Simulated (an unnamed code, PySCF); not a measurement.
Ways to break one bond of CCC(O)CC:

A. CCC(O)CC → CCC([O])CC + H atom
B. CCC(O)CC -> [CH3] (CH3) + [CH2]C(O)CC
C. CCC(O)CC -> CC[C](O)CC + H atom
D. CCC(O)CC → C[CH]C(O)CC + H atom
E. CCC(O)CC -> [CH2]CC(O)CC + H atom

Quantity: bond dissociation energy (enthalpy at 298 K, with B3LYP-D3(BJ) rigid-rotor harmonic-oscillator terms), kcal/mol. Each molecule is optimised on its own at B3LYP-D3(BJ)/def2-TZVP (unnamed code), one conformer each, not searched for the lowest. Frequencies are from the unnamed code or PySCF. Valence correlation only, unless marked. Open shells are spin-unrestricted. No spin-orbit coupling. Non-relativistic. Basis-set limits of correlation are two-point, X^-3; Hartree-Fock from the larger set. [CCSD(T)-MP2]/basis is that difference in the basis named.

```tsv
	revPBE-D4/def2-TZVPD (unnamed code + dftd4)	PBE0/def2-TZVP (unnamed code)	CCSD(T)/cc-pwCVTZ (unnamed code)	RI-MP2/CBS(cc-pVTZ,cc-pVQZ)+[CCSD(T)-MP2]/cc-pVTZ (unnamed code)
A	96.8	97.8	103.5	…
B	85.7	86.1	88.8	…
C	87.7	89.7	94.9	…
D	93.4	94.6	99.2	…
E	96.2	97.0	100.4	…
```

Problem. What belongs in the gaps?

Solution. 
- A, RI-MP2/CBS(cc-pVTZ,cc-pVQZ)+[CCSD(T)-MP2]/cc-pVTZ (unnamed code): 106.5
- B, RI-MP2/CBS(cc-pVTZ,cc-pVQZ)+[CCSD(T)-MP2]/cc-pVTZ (unnamed code): 90.4
- C, RI-MP2/CBS(cc-pVTZ,cc-pVQZ)+[CCSD(T)-MP2]/cc-pVTZ (unnamed code): 96.4
- D, RI-MP2/CBS(cc-pVTZ,cc-pVQZ)+[CCSD(T)-MP2]/cc-pVTZ (unnamed code): 100.5
- E, RI-MP2/CBS(cc-pVTZ,cc-pVQZ)+[CCSD(T)-MP2]/cc-pVTZ (unnamed code): 101.9
